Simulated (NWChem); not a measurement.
```
            SMILES     formula       geometry optimised at
-  ---------------  ----------  --------------------------
A  FC[Si](F)(Cl)Cl  CH2Cl2F2Si               PBE0/def2-SVP
B     O[Si](O)(F)F    SiH2O2F2               PBE0/def2-SVP
C  C[C@@H](F)C(F)F      C3H5F3  B3LYP/6-31G* (spherical d)
D  C/C([SiH3])=C/F     C3H7FSi               PBE0/def2-SVP
```

Question: Rank by solvation free energy in water, lowest first, as NWChem gives it at M06-2X/6-31G* with SMD on gas-phase geometries. Flexible species stand in one conformer each, which need not be the lowest.

Answer: B (-10.3 kcal/mol), C (-2.4 kcal/mol), A (-1.2 kcal/mol), D (2.2 kcal/mol)
